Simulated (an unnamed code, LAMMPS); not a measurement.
# C in place of B at several sites of glassy B2O3 (130 atoms), part 3 of 3

At which site of glassy B2O3 (130 atoms) does C in place of B cost least, and what about the site decides it?

unnamed code; Kohn-Sham DFT, RPBE, PAW (set soft_2), plane waves.

The cell: 52 B and 78 O. The quench rate of 20 K/ps is orders of magnitude faster than experiment. The network of bonds at the start is that of the classical potential that made the cell. Only the Γ point is sampled, in a cell whose shortest periodic width is 11 Å.

So far. Step 2 (Single point at the start): The r.m.s. force at the start is 0.86 eV/Å. Step 3 (Relaxation): The relaxation converged after 22 steps, 14.9 eV below its start, with a largest force component of 0.043 eV/Å.

**5. C on a site of B, site B9**

The site has 3 bonded neighbours (O3) at 1.38 Å on average, by cutoffs that count no bonds between two metal atoms or like ions. The change is made in the relaxed cell and the atoms are relaxed again, with spin allowed.

input.yaml reads:

```yaml
crystal:
  lattice:
    - [11.43473, 0.0, 0.0]
    - [0.0, 11.43473, 0.0]
    - [0.0, 0.0, 11.43473]
  atoms:
    [... atom lines 1 to 5 left out ...]
    - { symbol: B, position: [0.88521, 0.71922, 0.9601] }
    - { symbol: B, position: [0.87878, 0.6675, 0.39918] }
    - { symbol: B, position: [0.73807, 0.33345, 0.3487] }
    - { symbol: C, position: [0.52951, 0.934, 0.86198], spin: 0.6 }
    - { symbol: B, position: [0.29397, 0.73963, 0.60933] }
    - { symbol: B, position: [0.838, 0.42761, 0.83904] }
    - { symbol: B, position: [0.40626, 0.39484, 0.22629] }
    [... atom lines 13 to 130 left out ...]
magnetization:
  spin_polarized: true
kpoints:
  mp_grid: { grid: [1, 1, 1] }
hamiltonian:
  xc: rpbe
scf:
  occupations: { method: fermi_dirac, width: 0.025 }
  lower_state_search: "off"
output:
  forces: true
  eigenvalues: true
relax:
  f_tol: 0.05
  max_steps: 90
```

Started as:

```bash
$ dft run input.yaml --threads 4 --pin off --max-ram 12288MiB --backend cpu --events-out ev --progress --plain --runs-dir out
```

Numbers of over 12 decimals in the logs are rounded to 6 here.

Log:

```text
[...]
Crystal: 130 atoms, lattice volume = 1495.126 Å³
Basis set: ecut = 420 eV, 29279 PW (Γ), exchange–correlation on 160×160×160 points (8 copies of the dense FFT grid, shifted against one another)
Bands: 444, of which v1, the nominal top of the filled ones, is band 313 counted from 1 (312 counted from 0)
Symmetry: 1 space group operations
[...]
k-points: 1
[...]
Starting moments: Σ|m| = 2.4 μB on 4 of 130 sites
[...]
SCF iter   1: F=—  HF=-52814.605192 eV  |F-HF|=—  |Δ(HF+E_count)|=         —  Δρ=6.08e-2 (↑5.98e-2 ↓6.08e-2)  dr2=1.89e2  dr2_m=8.85e-1  M=0.725 μB ∫|m|=0.824 μB  β_m=0.30  ethr=3.10e-3  ⟨swp⟩=6.5  Hψ=3460  notcnv=0  defer=197
[...]
spin=Collinear: Resta preconditioning applied to the charge; magnetization (m = ρ↑ − ρ↓) channel mixes plain (no charge-response kernel on spin).
SCF iter   2: F=—  HF=-52772.374266 eV  |F-HF|=—  |Δ(HF+E_count)|=    4.22e1  Δρ=3.12e-2 (↑3.09e-2 ↓3.12e-2)  dr2=4.94e1  dr2_m=4.86e-1  M=1.000 μB ∫|m|=1.066 μB  β_m=0.30  ethr=3.10e-3  ⟨swp⟩=3.0  Hψ=1672  notcnv=0  defer=234
SCF iter   3: F=—  HF=-52761.586343 eV  |F-HF|=—  |Δ(HF+E_count)|=    1.08e1  Δρ=1.66e-2 (↑1.66e-2 ↓1.63e-2)  dr2=8.61e0  dr2_m=2.65e-1  M=1.000 μB ∫|m|=1.061 μB  β_m=0.30  ethr=3.10e-3  ⟨swp⟩=3.0  Hψ=1511  notcnv=0  defer=244
[...]
SCF iter   7: F=—  HF=-52761.126960 eV  |F-HF|=—  |Δ(HF+E_count)|=   2.29e-2  Δρ=1.49e-3 (↑1.48e-3 ↓1.49e-3)  dr2=3.29e-3  dr2_m=2.90e-2  M=1.000 μB ∫|m|=1.073 μB  β_m=0.30  ethr=1.63e-6  ⟨swp⟩=3.0  Hψ=1600  notcnv=0  defer=245
[...]
spin-set hold released at iteration 7 (site moments contracting): the magnetisation degrees of freedom join the quasi-Newton model from the next iteration; the mixer history was flushed
SCF iter   8: F=—  HF=-52761.138987 eV  |F-HF|=—  |Δ(HF+E_count)|=   1.20e-2  Δρ=1.15e-3 (↑1.12e-3 ↓1.15e-3)  dr2=1.91e-3  dr2_m=1.71e-2  M=1.000 μB ∫|m|=1.078 μB  β_m=0.65  ethr=5.27e-7  ⟨swp⟩=3.0  Hψ=1515  notcnv=0  defer=245
[...]
SCF iter  11: F=-52761.156067 eV  HF=-52761.156068 eV  |F-HF|=7.06e-7  |Δ(HF+E_count)|=   8.84e-6  Δρ=1.16e-5 (↑1.16e-5 ↓8.74e-6)  dr2=3.24e-6  dr2_m=6.73e-7  M=1.000 μB ∫|m|=1.103 μB  ethr=6.55e-9  ⟨swp⟩=4.5  Hψ=3403  notcnv=0
SCF 1 converged in 11 iterations: F = -52761.156067 eV  dr2 = 3.24e-6
[...]
relax step   1: F+E_penalty+E_count = -52761.15606742 eV  Δ(F+E_penalty+E_count) = +0.000e0 eV  max|allowed force component| = 1.291e0 eV/Å  Δτ_max = 0.0000 Å  (11 SCF iters, dr2 threshold 6.25e-5 eV, accepted)
[... from here on, the SCF cycles and remarks between the steps are left out ...]
relax step   2: F+E_penalty+E_count = -52761.27207068 eV  Δ(F+E_penalty+E_count) = -1.160e-1 eV  max|allowed force component| = 7.658e-1 eV/Å  Δτ_max = 0.0802 Å  (6 SCF iters, dr2 threshold 1.00e-4 eV, accepted)
relax step   3: F+E_penalty+E_count = -52761.42615237 eV  Δ(F+E_penalty+E_count) = -1.541e-1 eV  max|allowed force component| = 8.656e-1 eV/Å  Δτ_max = 0.1945 Å  (7 SCF iters, dr2 threshold 3.67e-5 eV, accepted)
relax step   4: F+E_penalty+E_count = -52761.50139012 eV  Δ(F+E_penalty+E_count) = -7.524e-2 eV  max|allowed force component| = 6.464e-1 eV/Å  Δτ_max = 0.0722 Å  (5 SCF iters, dr2 threshold 1.00e-4 eV, accepted)
relax step   5: F+E_penalty+E_count = -52761.36853243 eV  Δ(F+E_penalty+E_count) = +1.329e-1 eV  max|allowed force component| = 7.406e-1 eV/Å  Δτ_max = 0.2000 Å  (6 SCF iters, dr2 threshold 1.00e-4 eV, rejected (line search))
relax step   6: F+E_penalty+E_count = -52761.57094357 eV  Δ(F+E_penalty+E_count) = -6.955e-2 eV  max|allowed force component| = 1.174e-1 eV/Å  Δτ_max = 0.0838 Å  (9 SCF iters, accepted)
relax step   7: F+E_penalty+E_count = -52761.57613679 eV  Δ(F+E_penalty+E_count) = -5.193e-3 eV  max|allowed force component| = 3.638e-1 eV/Å  Δτ_max = 0.1000 Å  (8 SCF iters, accepted)
relax step   8: F+E_penalty+E_count = -52761.58341023 eV  Δ(F+E_penalty+E_count) = -7.273e-3 eV  max|allowed force component| = 9.355e-2 eV/Å  Δτ_max = 0.0377 Å  (6 SCF iters, dr2 threshold 8.27e-6 eV, accepted)
relax step   9: F+E_penalty+E_count = -52761.56761336 eV  Δ(F+E_penalty+E_count) = +1.580e-2 eV  max|allowed force component| = 2.378e-1 eV/Å  Δτ_max = 0.2000 Å  (10 SCF iters, rejected (line search))
relax step  10: F+E_penalty+E_count = -52761.59031108 eV  Δ(F+E_penalty+E_count) = -6.901e-3 eV  max|allowed force component| = 7.033e-2 eV/Å  Δτ_max = 0.0967 Å  (9 SCF iters, accepted)
relax step  11: F+E_penalty+E_count = -52761.59029025 eV  Δ(F+E_penalty+E_count) = +2.083e-5 eV  max|allowed force component| = 8.098e-2 eV/Å  Δτ_max = 0.0395 Å  (8 SCF iters, rejected (line search))
relax step  12: F+E_penalty+E_count = -52761.59387077 eV  Δ(F+E_penalty+E_count) = -3.560e-3 eV  max|allowed force component| = 4.497e-2 eV/Å  Δτ_max = 0.0198 Å  (8 SCF iters, accepted)
relax step  13: F+E_penalty+E_count = -52761.59622193 eV  Δ(F+E_penalty+E_count) = -2.351e-3 eV  max|allowed force component| = 5.297e-2 eV/Å  Δτ_max = 0.0487 Å  (8 SCF iters, accepted)
relax step  14: F+E_penalty+E_count = -52761.59686045 eV  Δ(F+E_penalty+E_count) = -6.385e-4 eV  max|allowed force component| = 6.070e-2 eV/Å  Δτ_max = 0.0203 Å  (7 SCF iters, accepted)
relax step  15: F+E_penalty+E_count = -52761.59776877 eV  Δ(F+E_penalty+E_count) = -9.083e-4 eV  max|allowed force component| = 6.293e-2 eV/Å  Δτ_max = 0.0256 Å  (5 SCF iters, dr2 threshold 3.68e-6 eV, accepted)
relax step  16: F+E_penalty+E_count = -52761.59862574 eV  Δ(F+E_penalty+E_count) = -8.570e-4 eV  max|allowed force component| = 4.117e-2 eV/Å  Δτ_max = 0.0236 Å  (5 SCF iters, dr2 threshold 3.96e-6 eV, accepted)
relax step  17: F+E_penalty+E_count = -52761.59862649 eV  Δ(F+E_penalty+E_count) = -7.493e-7 eV  max|allowed force component| = 4.103e-2 eV/Å  Δτ_max = 0.0000 Å  (4 SCF iters, accepted)
SCF converged after 4 iterations
Magnetization: 1.0000 μB (313.0000 up, 312.0000 down)
Absolute magnetization: 1.0555 μB (∫|ρ↑−ρ↓|, with the PAW one-centre terms)
[...]
Per-site moments (μB) at R_I (Å): [(-4.124752297542541e-6, 0.563266), (-2.1667540808012072e-6, 0.569905), (2.3616097473345575e-6, 0.564594), (-8.372259458453958e-6, 0.566311), (3.6567461372038677e-6, 0.563358), [...]
Free energy (F): -52761.598626 eV
[...]
Internal energy: -52761.598626 eV  (E = F + TS)
E sigma→0 (E₀):  -52761.598626 eV
Fermi energy:    4.949621 eV
[...]
Σ components = -52761.598626   (vs F -52761.598626, Δ=0.00e0)
--- Forces (eV/Å), atoms counted from 1 ---
  atom   1  B     -0.01393312     0.02121034     0.00248272
  atom   2  B     -0.00433664     0.00567530    -0.00038835
  atom   3  B     -0.00076352     0.00486986    -0.00451356
  atom   4  B     -0.00256494     0.00870897     0.00206539
[...]
atom 130  O      0.00577219     0.00583572    -0.00095587
  max |Σ_I F_I| component: 7.88e-5 eV/Å
--- Band table (eV) ---
[...]
--- Relaxed structure (17 steps of the walk, 14 accepted, 0 SCFs on fresh bases) ---
  F+E_penalty+E_count = -52761.59862649 eV   max|allowed force component| = 4.103e-2 eV/Å
  atoms:
    - { symbol: B, position: [0.516991, 0.694457, 0.987772] }
    - { symbol: B, position: [0.418633, 0.247660, 0.619611] }
    - { symbol: B, position: [0.280196, 0.531205, 0.540367] }
    - { symbol: B, position: [0.747527, 0.223785, 0.876335] }
[...]
- { symbol: O, position: [0.785977, 0.898252, 0.624581] }
```

It took 13 min on 4 threads of Intel Xeon at 2.80GHz (Skylake/Cascade Lake), shared host; peak memory 3.6 GiB; 48 min of CPU time.

The relaxation converged after 17 steps, 0.443 eV below its start, with a largest force component of 0.041 eV/Å.

A closer look about the C atom, after relaxation: 11 atoms, nearest first, numbered in the order of the input, with positions taken from that point.

| atom | x | y | z | distance (Å) | bonds | moment (μB) |
| --- | --- | --- | --- | --- | --- | --- |
| C9 | 0.00 | 0.00 | 0.00 | 0.00 | 3 | 0.27 |
| O61 | -0.93 | -0.66 | -0.76 | 1.37 | 2 | 0.04 |
| O54 | -0.49 | 0.79 | 1.01 | 1.37 | 2 | 0.04 |
| O96 | 1.11 | -0.76 | 0.27 | 1.38 | 2 | 0.05 |
| B44 | -1.27 | -2.00 | -0.59 | 2.44 | 3 | 0.01 |
| B36 | 2.00 | -0.76 | 1.35 | 2.53 | 3 | 0.01 |
| B18 | -1.80 | 0.89 | 1.55 | 2.53 | 3 | 0.01 |
| O118 | -0.80 | -2.82 | 0.40 | 2.96 | 2 | 0.00 |
| O90 | -2.70 | -0.12 | 1.33 | 3.01 | 2 | 0.00 |
| O107 | 2.09 | 0.28 | 2.23 | 3.08 | 2 | 0.00 |
| O64 | -0.26 | -1.83 | 2.52 | 3.12 | 2 | 0.00 |

The column of bonds counts only the pairs O-B within 1.82 Å, O-C within 1.73 Å; other neighbours, such as metal atoms beside each other in a compound, aren't counted, and periodic images can show an atom twice.

The largest move is 0.33 Å, by C9.

**6. C on a site of B, site B25**

The site has 3 bonded neighbours (O3) at 1.40 Å on average. 

Input and log are left out; they have the form of those shown for this kind of step.

Run time: 11 min. Hardware: 4 threads of Intel Xeon at 2.80GHz (Skylake/Cascade Lake), shared host; peak memory 3.6 GiB; 42 min of CPU time.

The relaxation converged after 14 steps, 0.804 eV below its start, with a largest force component of 0.044 eV/Å.

**7. C on a site of B, site B4**

The site has 3 bonded neighbours (O3) at 1.38 Å on average. 

Input and log are left out; they have the form of those shown for this kind of step.

It took 12 min on 4 threads of Intel Xeon at 2.80GHz (Skylake/Cascade Lake), shared host; peak memory 3.6 GiB; 46 min of CPU time.

The relaxation converged after 14 steps, 0.733 eV below its start, with a largest force component of 0.037 eV/Å.

Local excerpt of 10 atoms (numbers count through the whole input) about the C atom, after relaxation; x, y, z are measured from there.

| atom | x | y | z | distance (Å) | bonds | moment (μB) |
| --- | --- | --- | --- | --- | --- | --- |
| C4 | 0.00 | 0.00 | 0.00 | 0.00 | 3 | 0.26 |
| O63 | -0.87 | -0.44 | 0.95 | 1.36 | 2 | 0.05 |
| O87 | -0.30 | 1.30 | -0.34 | 1.38 | 2 | 0.05 |
| O92 | 0.18 | -0.82 | -1.10 | 1.38 | 2 | 0.05 |
| B11 | 0.67 | 2.26 | -0.60 | 2.43 | 3 | 0.00 |
| B33 | 0.97 | -0.53 | -2.24 | 2.49 | 3 | 0.01 |
| B26 | -1.02 | -1.53 | 1.81 | 2.58 | 3 | 0.01 |
| O108 | 2.00 | 2.12 | -0.23 | 2.92 | 2 | 0.00 |
| O128 | 2.98 | -0.12 | -0.14 | 2.98 | 2 | 0.01 |
| O103 | 1.38 | 0.75 | -2.58 | 3.02 | 2 | 0.00 |

The column of bonds counts only the pairs O-B within 1.82 Å, O-C within 1.73 Å; other neighbours, such as metal atoms beside each other in a compound, aren't counted, and periodic images can show an atom twice.

The largest move is 0.31 Å, by O87.

**8. C on a site of B, site B14**

The site has 3 bonded neighbours (O3) at 1.38 Å on average. 

Input and log are left out; they have the form of those shown for this kind of step.

Wall time 7.1 min (4 threads of Intel Xeon at 2.80GHz (Skylake/Cascade Lake), shared host); peak memory 3.6 GiB.

The relaxation was stopped at its limit after 7 steps, 0.657 eV below its start, with a largest force component of 0.11 eV/Å.

The surroundings of the C atom, after relaxation, nearest first, numbered as they follow in the input and with coordinates relative to it.

| atom | x | y | z | distance (Å) | bonds |
| --- | --- | --- | --- | --- | --- |
| C14 | 0.00 | 0.00 | 0.00 | 0.00 | 3 |
| O89 | 0.84 | 0.93 | -0.55 | 1.37 | 2 |
| O72 | -0.88 | -0.51 | -0.94 | 1.38 | 2 |
| O74 | 0.55 | -1.03 | 0.75 | 1.38 | 2 |
| B38 | -1.50 | 0.31 | -1.88 | 2.43 | 3 |
| B8 | 0.55 | -1.10 | 2.13 | 2.46 | 3 |
| B39 | 2.21 | 1.13 | -0.65 | 2.56 | 3 |
| O97 | -1.60 | 1.64 | -1.51 | 2.74 | 2 |
| O78 | 0.36 | -0.01 | 2.94 | 2.97 | 2 |
| O66 | -2.38 | -0.31 | 1.85 | 3.03 | 2 |
| O53 | 3.08 | 0.17 | -0.16 | 3.09 | 2 |

The column of bonds counts only the pairs O-B within 1.82 Å, O-C within 1.73 Å; other neighbours, such as metal atoms beside each other in a compound, aren't counted, and periodic images can show an atom twice.

The largest move is 0.34 Å, by C14.

**9. The sites compared**

All these cells hold the same atoms, so their energies can be compared with no chemical potential.

| site | neighbours | mean distance (Å) | atoms within 6 Å | energy over the best site (eV) | before relaxation (eV) | gain on relaxing (eV) | moment (μB) |
| --- | --- | --- | --- | --- | --- | --- | --- |
| B9 | O3 | 1.38 | 81 | 0.00 | 0.00 | 0.44 | 1.0 |
| B14 * | O3 | 1.38 | 78 | 0.06 | 0.27 | 0.66 | - |
| B4 | O3 | 1.38 | 82 | 0.08 | 0.37 | 0.73 | 1.0 |
| B25 | O3 | 1.40 | 80 | 0.46 | 0.82 | 0.80 | 1.0 |

* The relaxation didn't finish, so this cell's energy would fall further, and differences against it can move either way. Neighbours are those of the relaxed host within 1.77 Å (O-B); other pairs aren't counted.

**10. Findings**

The cheapest site is B9 (3 neighbours, O3); the dearest, B25 (3 neighbours, O3), costs 0.46 eV more. Over 4 sites the energy rises with the mean distance to neighbours (correlation +0.90), though four sites are too few to show a cause. B14 hadn't finished relaxing and could end below the best site. Relaxation gains 0.44 to 0.80 eV and leaves the best site the same.

Caveats: Defects are neutral and interact with their images. The reference ran with gaussian smearing of 0.05 eV, but 4 of the 4 defect cells with fermi-dirac smearing of 0.025 eV, spin polarised. In a disordered cell the relaxation can also rearrange atoms far from the site. In the spin-polarised runs the search for a state of lower energy was switched off. Only 4 of the 52 B sites were tried; unless symmetry makes the others alike to these, a cheaper one may exist. A local or semilocal functional tends to spread out the unpaired spin of such defects. The stress is far from hydrostatic: its diagonal is 2.5, -1.8, 0.8 GPa, compression counted positive.

The DFT runs together took 50 min of wall time.

[Logs are printed without paths, hosts, clocks, repeated set-up lines and the standing remarks that a program may print on its own settings, such as how far it seeks lower states.]

[Hosts, paths, dates, database ids (printed as entryN), source tags and the programs' standing remarks are cut or masked in the printed files.]
